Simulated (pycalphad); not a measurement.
# Effect of Al content in Li-Al

All values are pycalphad results on the COST 507 light-alloy database (1999) (1 atm), not direct measurements. The database dates from 1999; later assessments differ in places, in temperatures and in the compounds included. Amounts are mole fractions of atoms.

```tsv
alloy	liquidus (K)	first solid	solidus (K)	phases at 450 K
Li-12.65Al (at.%)	668	AL2LI3	448	LIQUID 0.61, AL4LI9 0.39
Li-18.98Al (at.%)	753	AL2LI3	448	AL4LI9 0.60, LIQUID 0.40
Li-25.3Al (at.%)	829	ALLI	448	AL4LI9 0.82, LIQUID 0.18
Li-37.95Al (at.%)	943	ALLI	608	AL2LI3 0.78, AL4LI9 0.22
Li-50.6Al (at.%)	(withheld)	ALLI	(withheld)	(withheld)
```

### Question
What belongs in the gaps?

### Answer

- Li-50.6Al (at.%), liquidus (K): 978
- Li-50.6Al (at.%), solidus (K): 977
- Li-50.6Al (at.%), phases at 450 K: ALLI 1.00

Database names, with the compositions (at.%) that they take in these runs: AL2LI3: Li 60 Al 40; AL4LI9: Li 69 Al 31; ALLI: Li 49-55 Al 45-51.
